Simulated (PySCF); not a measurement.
Gas-phase reaction: 2 CO + 4 C₃H₇ (i-propyl) = 2 HCHO (formaldehyde) + 3 C₄H₈ (isobutene)

Method: PySCF energies plus ideal-gas RRHO corrections (1 bar). 'Table' is the NASA 1993 thermochemical table (part measured, part estimated). † marks an energy on the PBE0/def2-TZVP geometry and frequencies; other levels use their own. MP2 freezes the core. 6-31G* has spherical d functions here. Open shells (unrestricted): C₃H₇ (i-propyl) (multiplicity 2); the rest are closed-shell singlets. MP2 isn't extrapolated to the basis-set limit. The table's entry may be an old estimate for C₃H₇ (i-propyl) (not checked at source).

MP2/def2-SVP† gives ΔH°(298 K) = -379.5 kJ.

Problem. What does HF/6-31G* give, and where does the table lie?

Solution. HF/6-31G*: -85.5 kJ. Table: -420.6 kJ.
